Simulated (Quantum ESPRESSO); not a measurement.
Cs2NaGaBr6, space group Fm-3m (No. 225):

```
CELL_PARAMETERS angstrom
      0.00000     5.57528     5.57528
      5.57528     0.00000     5.57528
      5.57528     5.57528     0.00000
ATOMIC_POSITIONS crystal
  Cs 0.75000 0.75000 0.75000
  Cs 0.25000 0.25000 0.25000
  Na 0.50000 0.50000 0.50000
  Ga 0.00000 0.00000 0.00000
  Br 0.76804 0.23196 0.23196
  Br 0.23196 0.76804 0.76804
  Br 0.23196 0.76804 0.23196
  Br 0.76804 0.23196 0.76804
  Br 0.23196 0.23196 0.76804
  Br 0.76804 0.76804 0.23196
```
Geometry: a computed entry of the Materials Project; it was not checked against measured cells. It is Cs2NaGaBr6 in Fm-3m; whether this form has been observed was not checked. Stability against distortions was not tested.

```json
[
 {"site": "Cs", "Wyckoff letter": "c", "site symmetry": "-43m"},
 {"site": "Na", "Wyckoff letter": "b", "site symmetry": "m-3m"},
 {"site": "Ga", "Wyckoff letter": "a", "site symmetry": "m-3m"},
 {"site": "Br", "Wyckoff letter": "e", "site symmetry": "4mm"}
]
```

Cores are frozen. Against all-electron runs on small test molecules, this scheme's |Vzz| missed by −5 % on Br.

### Question
Where does symmetry force the field gradient to vanish or to be axial, and what does a PBE PAW density (pw.x of a modified build of Quantum ESPRESSO, JTH datasets) with the all-electron reconstruction of Petrilli and co-workers give?

### Answer
```
site                                by symmetry  Vzz (a.u.)   η_Q
----  -----------------------------------------  ----------  ----
Cs                        vanishes (cubic site)           0     –
Na                        vanishes (cubic site)           0     –
Ga                        vanishes (cubic site)           0     –
Br    axial, η = 0 (an axis of order 3 or more)       3.221  0.00
```
